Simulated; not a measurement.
Seven cases of atomisation energy with Al to Br (electronic energies, kcal/mol); geometries: B3LYP-D3(BJ)/def2-TZVP. The cases were drawn at random from those of this class that have a high level and all functionals, leaving out states under which another spin lies or may lie. Left out are anions, K, Ca, elements past Kr, ionisation of Li, Na and Mg, pi-pi* triplets of linear molecules and other triplets made from a closed-shell parent. Runs that doubt their state, and full CI more than 15 mEh from coupled cluster, are set aside; a case stays where another high level and all functionals remain. AFQMC serves as high level only in triple zeta or larger, with a steady walk, a bar under 0.8 kcal/mol and agreement with other high levels or trials where they ran; where none ran, an unstable determinant or (outside 3d species) a high T1 diagnostic also bars it, so strongly correlated cases are thinned. No case was kept or dropped by the size of a functional's miss. High levels with a bar over 0.5 kcal/mol are left out too, and the seventh case lies inside the range of the six. Affinities count positive where energy is released, gaps as the second state minus the first. PBE is by the program in def2-TZVPD. High levels: P = CCSD(T)/CBS(cc-pV(Q+d)Z,cc-pV(5+d)Z) + [CCSDT(Q) - CCSD(T)]/cc-pV(D+d)Z + core + X2C; Q = CCSD(T)/CBS(cc-pV(Q+d)Z,cc-pV(5+d)Z) + [CCSDT(Q) - CCSD(T)]/cc-pV(Q+d)Z + [CCSDTQ - CCSDT(Q)]/cc-pV(D+d)Z + core + X2C; R = CCSD(T)/CBS(cc-pV(Q+d)Z,cc-pV(5+d)Z) + [CCSDT(Q) - CCSD(T)]/cc-pV(T+d)Z + core + X2C; S = CCSD(T)/CBS(cc-pVQZ,cc-pV5Z) + [CCSDT(Q) - CCSD(T)]/cc-pVDZ; T = CCSD(T)/CBS(cc-pVQZ,cc-pV5Z) + [CCSDT(Q) - CCSD(T)]/cc-pVQZ + [CCSDTQ - CCSDT(Q)]/cc-pVDZ. Open shells are spin-unrestricted; no spin-orbit coupling. Cores are frozen in correlated methods (noble-gas shells, and filled d and f shells in the p block). Rows without X2C or -DK are non-relativistic. CBS(X,Y): correlation extrapolated as X^-3, Hartree-Fock from the larger set (Q,5: extrapolated as (X+1)exp(-9√X)). A bracket is a step between two methods taken in the basis named. The functionals are non-relativistic, so their misses hold any scalar relativity. 'core' is core correlation in cc-pwCVTZ (1s frozen past Ne), 'X2C' scalar relativity in cc-pVTZ-DK, both at CCSD(T). For partners of very few electrons the exact lower level stands in for a higher one. Spin-orbit terms, left out, reach several kcal/mol for Br and I, and more for heavier atoms. The UHF reference of OSe (O=[Se], triplet) is spin-contaminated (<S^2> up to 0.07 over the pure value in the sets run). The UHF reference of AsO (O=[As], doublet) is spin-contaminated (<S^2> up to 0.47 over the pure value in the sets run). The determinant of OSe (O=[Se], triplet) is a saddle point of the SCF energy; a lower one exists, which strains HF and MP2. The determinant of AsO (O=[As], doublet) is a saddle point of the SCF energy; a lower one exists, which strains HF and MP2.

```
case                                                  PBE  level  high level
--------------------------------------------------  -----  -----  ----------
SeO (SMILES O=[Se], triplet)                        122.2      T       106.4
AsO (SMILES O=[As], doublet)                        127.9      T       114.5
AlF (SMILES [F][Al])                                162.4      Q       163.2
SiF (SMILES F[Si], doublet)                         145.2      Q       142.1
SiF4 (SMILES F[Si](F)(F)F)                          569.1      P       576.5
CBrF3 (bromo(trifluoro)methane, SMILES FC(F)(Br)F)  445.3      S       419.8
HSiOF (SMILES [Si](O)F)                             384.2      R    withheld
```

Q: Fit a straight line from PBE to the high level over the first six rows by least squares, predict the seventh, and compare with the calculation.

A: Means: PBE 262.02, high level 253.75. Sxx = 188999, Sxy = 190886, slope 1.0100, intercept -10.89 kcal/mol; residual standard deviation 13.4 kcal/mol. Seventh row: 1.0100·(384.2) -10.89 = 377.2 kcal/mol. The calculation gave 382.5 kcal/mol: the line differs from it by -5.3, PBE itself by +1.7.
